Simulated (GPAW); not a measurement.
## Converging shifted k-point meshes: CsBr (P4mm, 2 atoms in the cell)

```xyz
2
Lattice="4.2686 0.0000 0.0000 0.0000 4.2686 0.0000 0.0000 0.0000 4.2686" Properties=species:S:1:pos:R:3 pbc="T T T"
Cs     0.0000     0.0000     0.0500
Br     2.1343     2.1343     2.1343
```

Level of theory: PBE, real-space grid, GPAW PAW datasets PBE (gpaw-data 1.0.1) (GPAW).

Base settings: mode = fd; h = 0.2 Å; xc = PBE; kpts = 3 3 3; mesh shift (steps) = 0 0 0; occupations.name = fermi-dirac; occupations.width = 0.02 eV; nbands = -8; convergence.density = 1e-05 e/electron; convergence.energy = 1e-05 eV/electron.

In this ladder: kpts_shift = 0.5 0.5 0.5.

Only quantities that move along the ladder and can be compared are tabulated.

Core times come from one kind of shared machine, to one figure; runs under 30 s give none.

The starting cell has typed, rounded lattice constants, without a prior relaxation at this level. Its lattice was rescaled by up to half a per cent. One atom was moved a little off its site on purpose.

| kpts | free energy less the last step's (meV/atom) | largest difference of a force vector from the last step's (eV/Å) | core time / last (rough) |
|---|---|---|---|
| 2 2 2 | -63.95 | 0.012 | – |
| 3 3 3 | -5.03 | 0.001 | – |
| 4 4 4 | -0.57 | 0.000 | – |
| 5 5 5 | -0.07 | 0.000 | 0.08 |
| 6 6 6 | -0.01 | 0.000 | – |
| 7 7 7 | 0.00 | 0.000 | 0.2 |
| 8 8 8 | 0.00 | 0.000 | 0.2 |
| 10 10 10 | 0.00 | 0.000 | 0.2 |
| 12 12 12 | 0.00 | 0.000 | 0.4 |
| 15 15 15 | 0.00 | 0.000 | 0.9 |
| 17 17 17 | 0.00 | 0.000 | 1 |

Coarsest kpts that holds the forces within 0.005 eV/Å of the last step, with all finer ones: 3 3 3; the step before is off by 0.012 eV/Å.

Coarsest kpts that holds the free energy within 0.5 meV/atom of the last step, with all finer ones: 5 5 5, at about 0.08 of the last step's time; the step before is off by 0.57 meV/atom.
